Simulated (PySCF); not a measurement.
Gas-phase reaction: 3 ClF + 2 SnH2F2 = SnH3F + SnHCl3 + 3 F2

Computed with PySCF and rigid-rotor harmonic-oscillator thermochemistry at 1 bar. † marks an energy on the PBE0/def2-TZVP geometry and frequencies; other levels use their own. All species are closed-shell singlets. Sn: scalar-relativistic def2 core potential, no spin-orbit coupling. SnH2F2, SnH3F, SnHCl3: computed as isolated molecules; such fragments, hydroxides, amides, oligomers or adducts are transient or little studied in the gas. The harmonic model lacks anharmonicity and excited electronic states, which grow with temperature; levels with a mode under 35 cm⁻¹ are left out. Soft modes under 120 cm⁻¹ make the harmonic entropy rough for SnHCl3.

ΔH° and ΔS° at 298 K: BLYP/def2-TZVP† 623 kJ, -21 J/K; M06-2X/def2-TZVP† 672 kJ, -21 J/K; PBE0/def2-SVP† 510 kJ, -21 J/K; PBE0/def2-TZVP 611 kJ, -21 J/K.

Q: With the heat capacities included, give log10 K (1 bar) at 800, 1000, 1200, 1600, 1800 K from BLYP/def2-TZVP†, M06-2X/def2-TZVP†, PBE0/def2-SVP†, PBE0/def2-TZVP.

A: 
| T (K) | BLYP/def2-TZVP† | M06-2X/def2-TZVP† | PBE0/def2-SVP† | PBE0/def2-TZVP |
|---|---|---|---|---|
| 800 | -41.7 | -45.0 | -34.4 | -41.0 |
| 1000 | -33.6 | -36.2 | -27.7 | -33.0 |
| 1200 | -28.2 | -30.3 | -23.3 | -27.7 |
| 1600 | -21.4 | -23.0 | -17.7 | -21.0 |
| 1800 | -19.1 | -20.6 | -15.9 | -18.8 |
